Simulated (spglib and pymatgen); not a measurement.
## SmP₄HO₁₂: one structure

Space group P-1 (No. 2); a = 7.1362 Å, b = 8.5823 Å, c = 8.8592 Å, α = 99.11°, β = 112.21°, γ = 106.66°

```
atom  site  symmetry       x       y       z
----  ----  --------  ------  ------  ------
Sm      2i         1  0.0924  0.2640  0.2588
H       2i         1  0.5122  0.1421  0.2536
P       2i         1  0.6148  0.2861  0.5801
P       2i         1  0.0754  0.3820  0.6577
P       2i         1  0.2109  0.1892  0.8940
P       2i         1  0.4243  0.8721  0.1530
O       2i         1  0.3214  0.5421  0.3063
O       2i         1  0.4415  0.2293  0.4003
O       2i         1  0.5414  0.1436  0.6649
O       2i         1  0.1781  0.7408  0.4289
O       2i         1  0.1009  0.5637  0.6973
O       2i         1  0.1706  0.3170  0.5512
O       2i         1  0.1659  0.3460  0.8378
O       2i         1  0.0544  0.0241  0.7620
O       2i         1  0.2387  0.2137  0.0709
O       2i         1  0.5503  0.7732  0.0971
O       2i         1  0.1928  0.8037  0.0269
O       2i         1  0.5556  0.0628  0.1899
```

Primitive lattice vectors (Å):
```
 7.1362   0.0000   0.0000
-2.4610   8.2219   0.0000
-3.3486  -2.4661   7.8224
```

Problem. Compute the reciprocal basis b1, b2, b3 (a_i·b_j = 2π δ_ij).

Solution. rows in 1/Å:
```
0.8805  0.2635  0.4600
0.0000  0.7642  0.2409
0.0000  0.0000  0.8032
```

Zone volume 0.5405 Å⁻³.

Problem. Reduce the Γ-centred 8×6×6 Monkhorst–Pack mesh by symmetry and time reversal: how many points are left?

Solution. 148 of 288.

The structure is the DFT-relaxed one (GGA, GGA+U or r2SCAN) of Materials Project entry mp-542237. Worked out with spglib and pymatgen to 0.01 Å.
